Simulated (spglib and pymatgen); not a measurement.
Space group I4/mmm (No. 139); a = b = 4.3208 Å, c = 10.9129 Å, α = β = γ = 90.00°

| atom | site | symmetry | x | y | z |
|---|---|---|---|---|---|
| Ca | 2a | 4/mmm | 0.0000 | 0.0000 | 0.0000 |
| Ag | 4d | -4m2 | 0.0000 | 0.5000 | 0.2500 |
| Ge | 4e | 4mm | 0.0000 | 0.0000 | 0.3903 |

### Question
List all atoms of the conventional cell.

### Answer
10 atoms, in fractional coordinates:

```
atom       x       y       z
----  ------  ------  ------
Ca    0.0000  0.0000  0.0000
Ca    0.5000  0.5000  0.5000
Ag    0.0000  0.5000  0.2500
Ag    0.0000  0.5000  0.7500
Ag    0.5000  0.0000  0.2500
Ag    0.5000  0.0000  0.7500
Ge    0.0000  0.0000  0.3903
Ge    0.0000  0.0000  0.6097
Ge    0.5000  0.5000  0.1097
Ge    0.5000  0.5000  0.8903
```

Coordinates from mp-7878 of the Materials Project (computed, not measured). By spglib and pymatgen, symprec 0.01 Å.
